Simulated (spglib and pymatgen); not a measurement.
Space group C2/m (No. 12); a = 6.160 Å, b = 10.677 Å, c = 6.932 Å, α = 90.00°, β = 107.18°, γ = 90.00°

```json
[
 {"atom": "Ni", "site": "4g", "symmetry": "2", "x": "0.0000", "y": "0.3334", "z": "0.0000"},
 {"atom": "P", "site": "4i", "symmetry": "m", "x": "0.0564", "y": "0.0000", "z": "0.1692"},
 {"atom": "Se", "site": "4i", "symmetry": "m", "x": "0.2185", "y": "0.5000", "z": "0.2311"},
 {"atom": "Se", "site": "8j", "symmetry": "1", "x": "0.2564", "y": "0.1792", "z": "0.2310"}
]
```

Question: Expand the sites to the full conventional cell.

Answer: 20 atoms, in fractional coordinates:

```csv
atom,x,y,z
Ni,0.0000,0.3333,0.0000
Ni,0.0000,0.6667,0.0000
Ni,0.5000,0.1667,0.0000
Ni,0.5000,0.8333,0.0000
P,0.0564,0.0000,0.1692
P,0.4436,0.5000,0.8308
P,0.5564,0.5000,0.1692
P,0.9436,0.0000,0.8308
Se,0.2185,0.5000,0.2311
Se,0.2815,0.0000,0.7689
Se,0.7185,0.0000,0.2311
Se,0.7815,0.5000,0.7689
Se,0.2436,0.3208,0.7690
Se,0.2436,0.6792,0.7690
Se,0.2564,0.1792,0.2310
Se,0.2564,0.8208,0.2310
Se,0.7436,0.1792,0.7690
Se,0.7436,0.8208,0.7690
Se,0.7564,0.3208,0.2310
Se,0.7564,0.6792,0.2310
```

The structure is the DFT-relaxed one (GGA, GGA+U or r2SCAN) of Materials Project entry mp-1079754. (spglib and pymatgen; tolerance 0.01 Å.)
